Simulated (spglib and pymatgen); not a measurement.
Space group R-3m, hexagonal axes (No. 166); a = 4.0573 Å, b = 4.0573 Å, c = 18.5685 Å, α = 90.00°, β = 90.00°, γ = 120.00°

```tsv
atom	site	symmetry	x	y	z
Li	3a	-3m	0.0000	0.0000	0.0000
Nd	3b	-3m	0.0000	0.0000	0.5000
S	6c	3m	0.0000	0.0000	0.2524
```

All S atoms are moved by 0.15 Å along [001], the rest is kept.

Q: What space group results, and how do the sites split?

A: Trigonal, point group 3m (order 6, from 12), Pearson symbol hR4. Geometry alone; nothing is said of energy. Sites in one of the equivalent settings:

Space group R3m, hexagonal axes (No. 160); a = b = 4.057 Å, c = 18.568 Å, α = β = 90.00°, γ = 120.00°

```json
[
 {"atom": "Li", "site": "3a", "symmetry": "3m", "x": "0.0000", "y": "0.0000", "z": "0.0000"},
 {"atom": "Nd", "site": "3a", "symmetry": "3m", "x": "0.0000", "y": "0.0000", "z": "0.5000"},
 {"atom": "S", "site": "3a", "symmetry": "3m", "x": "0.0000", "y": "0.0000", "z": "0.2605"},
 {"atom": "S", "site": "3a", "symmetry": "3m", "x": "0.0000", "y": "0.0000", "z": "0.7557"}
]
```

Structure: Materials Project mp-1222303, relaxed with DFT. Analysis: spglib and pymatgen, 0.01 Å.
